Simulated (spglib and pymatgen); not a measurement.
## K₂Ca(CO₃)₂: one structure

Space group R-3m, hexagonal axes (No. 166); a = b = 5.391 Å, c = 17.907 Å, α = β = 90.00°, γ = 120.00°

| atom | site | symmetry | x | y | z |
|---|---|---|---|---|---|
| K | 6c | 3m | 0.0000 | 0.0000 | 0.2092 |
| Ca | 3a | -3m | 0.0000 | 0.0000 | 0.0000 |
| C | 6c | 3m | 0.0000 | 0.0000 | 0.4126 |
| O | 18h | .m | 0.1949 | 0.3898 | 0.0797 |

Q: List the spots of the zero-order Laue zone for the beam along [001].

A: one of each Friedel pair, out to 0.74 1/Å (kinematic intensities, thin crystal, no double diffraction; above 0.5 % of the strongest):

```json
[
 {"hkl": "2 -1 0", "g (1/Å)": "0.371", "d (Å)": "2.696", "I (%)": "100"},
 {"hkl": "110", "g (1/Å)": "0.371", "d (Å)": "2.696", "I (%)": "100"},
 {"hkl": "1 -2 0", "g (1/Å)": "0.371", "d (Å)": "2.696", "I (%)": "100"},
 {"hkl": "300", "g (1/Å)": "0.643", "d (Å)": "1.556", "I (%)": "22"},
 {"hkl": "3 -3 0", "g (1/Å)": "0.643", "d (Å)": "1.556", "I (%)": "22"},
 {"hkl": "030", "g (1/Å)": "0.643", "d (Å)": "1.556", "I (%)": "22"},
 {"hkl": "4 -2 0", "g (1/Å)": "0.742", "d (Å)": "1.348", "I (%)": "71"},
 {"hkl": "220", "g (1/Å)": "0.742", "d (Å)": "1.348", "I (%)": "71"},
 {"hkl": "2 -4 0", "g (1/Å)": "0.742", "d (Å)": "1.348", "I (%)": "71"}
]
```

Structure: Materials Project mp-6494, relaxed with DFT. (spglib and pymatgen; tolerance 0.01 Å.)
